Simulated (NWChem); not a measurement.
```tsv
	SMILES	formula	geometry optimised at
A	[SiH3]C(Cl)=C	C2H5ClSi	PBE-D3(BJ)/def2-SVP
B	[SiH3]C(F)=C	C2H5FSi	PBE-D3(BJ)/def2-SVP
C	CB1COC1=O	C3H5BO2	PBE-D3(BJ)/def2-SVP
D	[AlH2][AsH2]	AlAsH4	PBE0/def2-SVP
```

Rank by dipole moment, lowest first, as NWChem gives it at PW6B95/6-31G*. Flexible species stand in one conformer each, which need not be the lowest.

D (0.66 D), B (1.28 D), A (1.59 D), C (4.67 D)
